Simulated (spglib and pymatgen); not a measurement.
**PrNi4B in P6/mmm**

```cif
data_B2Ni8Pr2
_chemical_formula_sum 'Pr2 Ni8 B2'
_space_group_name_H-M_alt 'P6/mmm'
_space_group_IT_number 191
_space_group_name_Hall '-P 6 2'
_cell_length_a 5.08989
_cell_length_b 5.08989
_cell_length_c 7.02301
_cell_angle_alpha 90.000
_cell_angle_beta 90.000
_cell_angle_gamma 120.000
loop_
_atom_site_label
_atom_site_type_symbol
_atom_site_symmetry_multiplicity
_atom_site_Wyckoff_symbol
_atom_site_fract_x
_atom_site_fract_y
_atom_site_fract_z
_atom_site_occupancy
Pr1 Pr 1 a 0.00000 0.00000 0.00000 1
Pr2 Pr 1 b 0.00000 0.00000 0.50000 1
Ni1 Ni 2 c 0.33333 0.66667 0.00000 1
Ni2 Ni 6 i 0.50000 0.50000 0.29416 1
B1 B 2 d 0.33333 0.66667 0.50000 1
```

Question: How many optical modes are there at Γ, of which symmetry, and which show in IR and Raman spectra?

Answer: Point group 6/mmm, 12 atoms in the primitive cell, 36 modes. Γ = A1g + 3B1g + B2g + 2E1g + 3E2g + 5A2u + B1u + B2u + 6E1u + E2u. Acoustic: A2u + E1u. IR active: 4A2u + 5E1u. Raman active: A1g + 2E1g + 3E2g. Silent: 3B1g + B2g + B1u + B2u + E2u. (Labels as in phonopy's character tables, standard setting.)

Question: State what symmetry allows for the dielectric, piezoelectric and elastic tensors.

Answer: Point group: 6/mmm
Centre of inversion: yes
Chiral (Sohncke) group: no
Spontaneous polarisation: forbidden
Dielectric tensor: 2 independent; non-zero ε11, ε22, ε33
Piezoelectric tensor: all zero
Elastic tensor: 5 independent; non-zero C11, C12, C13, C22, C23, C33, C44, C55, C66

(Cartesian frame: a along x, b in the xy plane; Voigt indices.)

Coordinates from mp-1101772 of the Materials Project (computed, not measured). By spglib and pymatgen, symprec 0.01 Å.
